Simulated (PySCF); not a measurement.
A structure optimised at PBE-D3(BJ)/def2-SVP, used in a PySCF frequency run:

```xyz
12

C     -1.0759     0.9297    -0.1854
C      0.0048    -0.1435    -0.3358
C      1.3932     0.3748     0.0195
O     -0.2465    -1.2545     0.5223
H     -0.8834     1.7990    -0.8471
H     -1.1158     1.2872     0.8641
H     -2.0774     0.5278    -0.4493
H      0.0211    -0.4771    -1.4061
H      1.4090     0.7312     1.0700
H      2.1417    -0.4358    -0.0778
H      1.6886     1.2117    -0.6433
H     -1.1446    -1.5742     0.3211
```
Charge 0, spin multiplicity 1.

### Question
Write its SMILES and formula.

### Answer
CC(C)O, C₃H₈O

### Question
What are its rotational constants (standard atomic weights)?

### Answer
8.6296, 7.9636, 4.7367 GHz
